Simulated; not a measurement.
The program is run on Cs2CaCl4 (I4/mmm, 7 atoms in the cell), and the run fails. The aim is a self-consistent single point with DFT, LDA (PW92), plane waves, default PAW files made with PBE.

This input was run:

Input for the program:
```yaml
crystal:
  lattice:
    - [-2.65025600, 2.65025600, 8.50890300]
    - [2.65025600, -2.65025600, 8.50890300]
    - [2.65025600, 2.65025600, -8.50890300]
  atoms:
    - { symbol: cs, position_ang: [-0.00000000, 0.00000000, 6.06650748] }
    - { symbol: Cs, position_ang: [0.00000000, -0.00000000, 10.95129852] }
    - { symbol: Ca, position_ang: [0.00000000, 0.00000000, 0.00000000] }
    - { symbol: Cl, position_ang: [0.00000000, -0.00000000, 2.68285712] }
    - { symbol: Cl, position_ang: [0.00000000, -0.00000000, 14.33494888] }
    - { symbol: Cl, position_ang: [0.00000000, 2.65025600, 0.00000000] }
    - { symbol: Cl, position_ang: [2.65025600, 0.00000000, 0.00000000] }
basis:
  ecutwfc: 420.0
kpoints:
  mp_grid: { grid: [5, 5, 5] }
hamiltonian:
  xc: lda
  pseudopotentials: { kind: paw }
scf:
  occupations: { method: fixed }
output:
  forces: true
  eigenvalues: true
  stress: true
```

Log, with long lists cut:

```
Error: YAML parse error: error: line 7 column 17: `cs` is not an element symbol (H … Og, case-exact)
 --> <input>:7:17
  |
5 |     - [2.65025600, 2.65025600, -8.50890300]
6 |   atoms:
7 |     - { symbol: cs, position_ang: [-0.00000000, 0.00000000, 6.06650748] }
  |                 ^ `cs` is not an element symbol (H … Og, case-exact)
8 |     - { symbol: Cs, position_ang: [0.00000000, -0.00000000, 10.95129852] }
9 |     - { symbol: Ca, position_ang: [0.00000000, 0.00000000, 0.00000000] }
  |
```

Question: From the messages shown, name the fault and mend the input.

Answer: The fault is a mistyped element symbol. The symbol names no element. To fix it, correct the symbol. The program stopped before any SCF iteration.

An input that runs soundly differs in these lines (not the only fix; some lines may just follow from the change or write a value another way):
```diff
-    - { symbol: cs, position_ang: [-0.00000000, 0.00000000, 6.06650748] }
+    - { symbol: Cs, position_ang: [-0.00000000, 0.00000000, 6.06650748] }
```

With that input, the run converged in 7 iterations: free energy E − TS (on the zero of these files) -16974.2354 eV; top of the valence band (on the code's own zero) 1.61 eV; gap on the k-point mesh 4.90 eV; pressure -1.23 GPa; largest force (vector length) 0.054 eV/Å (DFT, LDA (PW92), plane waves, default PAW files made with PBE).

On the sound input: the starting cell comes from a database of computed structures (which also holds hypothetical and non-ambient phases and stackings), without a prior relaxation at this level. Its lattice was rescaled by a random factor within 2.5 % of one. The program's pressure includes its estimate of the finite-basis (Pulay) stress.
